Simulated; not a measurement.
Worked example: self-consistent single point of KPPbS4 (P1, 28 atoms in the cell) in the unnamed code

Computed with PBEsol, default PAW files made with PBE (plane waves; the unnamed code).

Input:

Input for the unnamed code:
```yaml
crystal:
  lattice:
    - [17.045000, 0.000000, 0.000000]
    - [0.000000, 6.660000, 0.000000]
    - [0.000000, 0.000000, 6.473000]
  atoms:
    - { symbol: K, position: [0.289991, 0.242040, 0.510005] }
    - { symbol: K, position: [0.212906, 0.744356, 0.979812] }
    - { symbol: K, position: [0.787547, 0.269105, -0.006319] }
    - { symbol: K, position: [0.707716, 0.733303, 0.480068] }
    - { symbol: Pb, position: [0.024113, 0.252918, 0.729958] }
    - { symbol: Pb, position: [0.477630, 0.756051, 0.203311] }
    - { symbol: Pb, position: [0.522770, 0.242601, 0.776004] }
    - { symbol: Pb, position: [0.982416, 0.742564, 0.302762] }
    - { symbol: S, position: [0.983178, 0.268284, 0.158875] }
    - { symbol: S, position: [0.526800, 0.754181, 0.635288] }
    - { symbol: S, position: [0.477464, 0.259682, 0.347597] }
    - { symbol: S, position: [0.015389, 0.754196, 0.850679] }
    - { symbol: P, position: [0.099606, 0.258537, 0.216218] }
    - { symbol: P, position: [0.404410, 0.751671, 0.726484] }
    - { symbol: P, position: [0.598603, 0.252241, 0.284599] }
    - { symbol: P, position: [0.904262, 0.746093, 0.784081] }
    - { symbol: S, position: [0.120539, 0.006690, 0.389046] }
    - { symbol: S, position: [0.375232, 0.995083, 0.887501] }
    - { symbol: S, position: [0.622283, 0.483533, 0.102855] }
    - { symbol: S, position: [0.875423, 0.483498, 0.617015] }
    - { symbol: S, position: [0.876409, 1.004943, 0.595160] }
    - { symbol: S, position: [0.622741, -0.005913, 0.123040] }
    - { symbol: S, position: [0.377268, 0.524167, 0.893265] }
    - { symbol: S, position: [0.119130, 0.480516, 0.393638] }
    - { symbol: S, position: [0.165711, 0.256408, 0.961292] }
    - { symbol: S, position: [0.330659, 0.739600, 0.462117] }
    - { symbol: S, position: [0.664942, 0.249788, 0.539052] }
    - { symbol: S, position: [0.834862, 0.753864, 0.056596] }
basis:
  ecutwfc: 420.0
kpoints:
  mp_grid: { grid: [2, 3, 3] }
hamiltonian:
  xc: pbesol
  pseudopotentials: { kind: paw }
scf:
  occupations: { method: gaussian, width: 0.272 }
output:
  forces: true
  eigenvalues: true
  stress: true
```

The program printed (abridged):

```
WARN dft: RAYON_NUM_THREADS=1 ignored (pool sized by the plan → 1); use --threads N
Pseudopotentials: kind: paw
Pseudopotential: K, paw, valence charge 9
Pseudopotential: Pb, paw, valence charge 14
Pseudopotential: S, paw, valence charge 6
Pseudopotential: P, paw, valence charge 5
Crystal: 28 atoms, lattice volume = 734.813 Å³
Basis set: ecut = 420 eV, 14375 PW (Γ), exchange–correlation on 240×90×90 points (8 copies of the dense FFT grid, shifted against one another)
Bands: 132, of which v1, the nominal top of the filled ones, is band 104 counted from 1 (103 counted from 0)
Symmetry: 1 space group operations
Space group: P1 (ITA 1), of the structure as read, at distance tolerance 9.0e-5 Å
k-points: 10 of 18 (time reversal used)
PAW frozen core: K, regenerated for the run's functional, and the local potential with it
PAW frozen core: Pb, regenerated for the run's functional, and the local potential with it
PAW frozen core: S, regenerated for the run's functional, and the local potential with it
PAW frozen core: P, regenerated for the run's functional, and the local potential with it
Initial density: superposition of atomic densities (neutral atoms: chi_scale 0, normalization atom), corrected by the library's trained network
Initial wavefunctions: pseudopotential atomic-orbital guess
Eigensolver: davidson
Functional: x = pbesol(κ = 0.804, μ = 0.12345679012345678), c = pbesol(β = 0.046)
SCF iter   1: F=—  HF=-70220.459708 eV  |F-HF|=—  |Δ(HF+E_count)|=         —  Δρ=4.01e-3  dr2=2.49e-1  ethr=1.77e-3  ⟨swp⟩=8.5  Hψ=6257  notcnv=0
all-band conjugate gradients solve this SCF's bands
preconditioner: auto → Resta (q_TF=auto, 2.211 Å⁻¹)
SCF iter   2: F=—  HF=-70220.403391 eV  |F-HF|=—  |Δ(HF+E_count)|=   5.63e-2  Δρ=1.66e-3  dr2=2.58e-2  ethr=1.20e-4  ⟨swp⟩=2.0  Hψ=1960  notcnv=0
SCF iter   3: F=—  HF=-70220.400683 eV  |F-HF|=—  |Δ(HF+E_count)|=   2.71e-3  Δρ=5.22e-4  dr2=2.94e-3  ethr=1.24e-5  ⟨swp⟩=3.0  Hψ=2546  notcnv=0
SCF iter   4: F=—  HF=-70220.401080 eV  |F-HF|=—  |Δ(HF+E_count)|=   3.97e-4  Δρ=1.97e-4  dr2=8.60e-4  ethr=1.42e-6  ⟨swp⟩=2.1  Hψ=1506  notcnv=0
SCF iter   5: F=—  HF=-70220.401133 eV  |F-HF|=—  |Δ(HF+E_count)|=   5.28e-5  Δρ=8.42e-5  dr2=1.48e-4  ethr=4.14e-7  ⟨swp⟩=2.4  Hψ=1571  notcnv=0
SCF iter   6: F=—  HF=-70220.401167 eV  |F-HF|=—  |Δ(HF+E_count)|=   3.38e-5  Δρ=2.71e-5  dr2=8.55e-6  ethr=7.10e-8  ⟨swp⟩=2.2  Hψ=1549  notcnv=0
SCF iter   7: F=—  HF=-70220.400977 eV  |F-HF|=—  |Δ(HF+E_count)|=   1.90e-4  Δρ=8.68e-6  dr2=1.22e-6  ethr=4.11e-9  ⟨swp⟩=3.0  Hψ=2673  notcnv=0
SCF iter   8: F=-70220.400977 eV  HF=-70220.400977 eV  |F-HF|=5.10e-8  |Δ(HF+E_count)|=   6.16e-7  Δρ=2.51e-6  dr2=7.94e-8  ethr=4.81e-11  ⟨swp⟩=13.2  Hψ=8282  notcnv=0
SCF 1 converged in 8 iterations: F = -70220.400977 eV  dr2 = 7.94e-8
SCF converged after 8 iterations
Free energy (F): -70220.400977 eV
Harris-Foulkes:  -70220.400977 eV  (|F-HF|=5.10e-8)
Internal energy: -70220.400977 eV  (E = F + TS)
E sigma→0 (E₀):  -70220.400977 eV
Entropy (-TS):   -0.000000 eV (-0.000 meV/atom)
Fermi energy:    5.672102 eV
--- Per-component energies (eV) ---
  E_band       = -964.620925
  E_kinetic    = 4170.237933
  E_local      = -11218.363929  (includes V_loc(G=0)·N_el)
  E_nonlocal   = 2052.416083
  E_hartree    = 4207.558964
  E_xc         = -3199.158738
  E_vxc        = -2834.147692  (∫ρ·V_xc dr)
  E_paw        = -55621.592272  (= ΣΔE_a)
  E_vpaw       = -1549.881264  (= ΣTr[D̂ρ^β])
  E_aug_tail   = 0.000212  (compensation charges beyond the density's cutoff)
  E_ewald      = -10613.354810
  E_core_change = 1.855580  (= ΣΔE_core)
  E_smearing   = -0.000000  (= −TS)
  E_closure    = -0.000000  (closes the sum)
  Σ components = -70220.400977   (vs F -70220.400977, Δ=0.00e0)
--- Forces (eV/Å), atoms counted from 1 ---
  atom   1  K      0.01492585    -0.00436846    -0.02783632
  atom   2  K     -0.11607916     0.08587142     0.13664552
  atom   3  K      0.11684469    -0.17297880     0.00086452
  atom   4  K      0.17165303     0.09487074     0.03210508
  atom   5  Pb    -0.56943387    -0.18347938    -0.32917715
  atom   6  Pb    -0.04551671    -0.02070012     0.48983519
   [... 17 lines left out ...]
  atom  24  S      1.21694132     2.89585480     2.02193040
  atom  25  S      0.68423744    -0.00087046    -0.71463789
  atom  26  S      0.87599466     0.16953812     0.37004155
  atom  27  S      0.30519798     0.10381302     0.80143484
  atom  28  S      0.71605815     0.02567013    -0.85798479
  max |Σ_I F_I| component: 1.02e-5 eV/Å
--- Stress (GPa, compression-positive) ---
       -0.371018       0.536817       0.617401
        0.536817       0.652748       0.109355
        0.617401       0.109354       0.409117
  P = ⅓ Tr σ = 0.2303 GPa (2.303 kbar)
  The stress holds the Pulay correction. Without it, at fixed plane waves, as pw.x and ABINIT print it: P = 0.2205 GPa
--- Band table (eV; the first three rows and the last of 10) ---
  k-point 0: bands = ["-24.8104", "-24.6649", "-24.5211", "-24.4825", "-11.6680", "-11.6106", "-11.6019", "-11.5969", "-11.5935", "-11.5719", "-11.5616", "-11.5023", "-11.4978", "-11.4879", "-11.4841", "-11.4781", "-11.4651", "-11.4622", "-11.4495", [...]
  k-point 1: bands = ["-24.8104", "-24.6649", "-24.5210", "-24.4825", "-11.6472", "-11.6165", "-11.6014", "-11.5937", "-11.5738", "-11.5616", "-11.5458", "-11.5050", "-11.4969", "-11.4901", "-11.4840", "-11.4762", "-11.4702", "-11.4630", "-11.4535", [...]
  k-point 2: bands = ["-24.8104", "-24.6649", "-24.5210", "-24.4825", "-11.6599", "-11.6145", "-11.6080", "-11.5974", "-11.5846", "-11.5714", "-11.5571", "-11.5205", "-11.5039", "-11.4898", "-11.4863", "-11.4729", "-11.4666", "-11.4620", "-11.4504", [...]
  k-point 9: bands = ["-24.8104", "-24.6649", "-24.5210", "-24.4825", "-11.6433", "-11.6156", "-11.6081", "-11.5964", "-11.5733", "-11.5566", "-11.5425", "-11.5057", "-11.4990", "-11.4957", "-11.4882", "-11.4753", "-11.4712", "-11.4626", "-11.4575", [...]
```

The run converged in 8 iterations.

The starting cell comes from a database of published, mostly measured structures (it also holds non-ambient and calculated ones), without a prior relaxation at this level. Its atoms were displaced at random from the sites of space group no. 62. Spin-orbit coupling is off. Forces in this geometry exceed 1 eV/Å. The unnamed code's pressure includes its estimate of the finite-basis (Pulay) stress.

Cost on one core of a shared machine: roughly 2 min.
